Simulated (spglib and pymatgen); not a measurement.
Space group P4/mbm (No. 127); a = b = 7.250 Å, c = 8.152 Å, α = β = γ = 90.00°

```csv
atom,site,symmetry,x,y,z
Tb,8k,..m,0.3192,0.1808,0.2238
Tb,2b,4/m..,0.5000,0.5000,0.5000
Si,4h,m.2m,0.1145,0.3855,0.5000
B,8i,m..,0.0393,0.1718,0.0000
B,4g,m.2m,0.0910,0.4090,0.0000
B,4e,4..,0.0000,0.0000,0.1601
```

Task: Describe the stacking of atomic layers parallel to (110) and the surface mesh of an ideal cut.

Result: Surface mesh 8.152 Å × 10.253 Å, angle 90.0°, area 83.59 Å². The stacking repeats (up to a lateral shift) every 5.127 Å. Layers (atoms within 0.1 Å grouped), per mesh:

```
layer  height (Å)       atoms  gap to next (Å)
-----  ----------  ----------  ---------------
1            0.00  B2 Si2 Tb4             0.93
2            0.93           B             0.24
3            1.17          Si             0.31
4            1.48          B2             0.39
5            1.87      Tb2 B2             0.69
6            2.56      B4 Tb2             0.69
7            3.26      B2 Tb2             0.39
8            3.65          B2             0.31
9            3.95          Si             0.24
10           4.19           B             0.93
```

The structure is the DFT-relaxed one (GGA, GGA+U or r2SCAN) of Materials Project entry mp-1208405. Analysis: spglib and pymatgen, 0.01 Å.
